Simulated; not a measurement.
**By hand: formation energy of the neutral 4 V_Ca in CaTiS2 (P-3m1)**

We look at the formation energy of the neutral 4 V_Ca in CaTiS2 (P-3m1). Reaction: 8 CaTiS2 (P-3m1) → cell A + 4 Ca (fcc).

A: a supercell of 32 sites of CaTiS2 (P-3m1) with four empty Ca sites amid 6 S; the closest two of these centres are 3.6 Å apart, the farthest 7.5 Å; the host is a structure built by hand that this text hasn't matched to a measured one; partly filled levels (a metallic host or states in the gap) with PBE; spin state with PBE: parallel moments, net moment 7.8 μB a cell.

The program with PAW potentials; structures come from PBE relaxations, nuclei static, no net charge. The program runs with its default PAW set. Other levels take these structures. The lattices are those relaxed with PBE, so at other levels the solids can be strained, which adds to the spread. Larger cells are relaxed from a start prepared with the learned potential CHGNet, on a coarser mesh till forces fall under 0.03 eV/Å, which some starts already meet. A dispersion term (D3(BJ), or D4 for r2SCAN) was computed beside these levels and is taken off wherever the name lacks it. The PAW files were made for PBE and serve at the other functionals too. Space groups of crystals are read within 0.01 Å. Spin states are those reached from the starting moments, not proven ground states. The cell is small for its defects, so this is an ordered compound on the host's lattice rather than an isolated defect. The value holds for the reservoirs listed; other chemical potentials shift it.

Total energies of the cells in eV, at zero smearing width. They compare only within one column; the weights balance every element.

| cell | atoms | weight | r2SCAN | RPBE |
|---|---|---|---|---|
| A: CaTiS2:4 V_Ca | 28 | +1 | -41865.09418 | -41848.90691 |
| Ca (fcc) | 1 | +4 | -1821.67356 | -1821.20931 |
| CaTiS2 (P-3m1) | 32 | −1 | -49158.25126 | -49138.09816 |

r2SCAN: (-41865.09418) + 4 × (-1821.67356) − (-49158.25126) = 6.463 eV.

RPBE: (-41848.90691) + 4 × (-1821.20931) − (-49138.09816) = 4.354 eV.
